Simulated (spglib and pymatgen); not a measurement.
Space group P4₂/nmc, origin choice 1 (No. 137); a = b = 6.4790 Å, c = 4.6069 Å, α = β = γ = 90.00°

| atom | site | symmetry | x | y | z |
|---|---|---|---|---|---|
| Li | 4d | 2mm. | 0.5000 | 0.0000 | 0.0434 |
| Li | 8f | ..2 | 0.2187 | 0.2187 | 0.0000 |
| Zn | 2b | -4m2 | 0.0000 | 0.0000 | 0.5000 |
| O | 8g | .m. | 0.2638 | 0.0000 | 0.2825 |

In the conventional cell, repeated periodically, the Zn atom at (0.0000, 0.0000, 0.5000) of the first cell is replaced by Sc; no atom relaxes.

Q: What space group results, and how do the sites split?

A: Tetragonal, point group -42m (order 8, from 16), Pearson symbol tP22. Sites in one of the equivalent settings:

Space group P-4m2 (No. 115); a = b = 6.479 Å, c = 4.607 Å, α = β = γ = 90.00°

| atom | site | symmetry | x | y | z |
|---|---|---|---|---|---|
| Li | 2g | 2mm. | 0.0000 | 0.5000 | 0.4566 |
| Li | 2g | 2mm. | 0.5000 | 0.0000 | 0.0434 |
| Li | 4i | ..2 | 0.2813 | 0.2813 | 0.5000 |
| Li | 4h | ..2 | 0.2187 | 0.2187 | 0.0000 |
| Zn | 1b | -4m2 | 0.5000 | 0.5000 | 0.0000 |
| Sc | 1d | -4m2 | 0.0000 | 0.0000 | 0.5000 |
| O | 4j | .m. | 0.2638 | 0.0000 | 0.2825 |
| O | 4k | .m. | 0.2362 | 0.5000 | 0.2175 |

Structure: Materials Project mp-14495, relaxed with DFT. By spglib and pymatgen, symprec 0.01 Å.
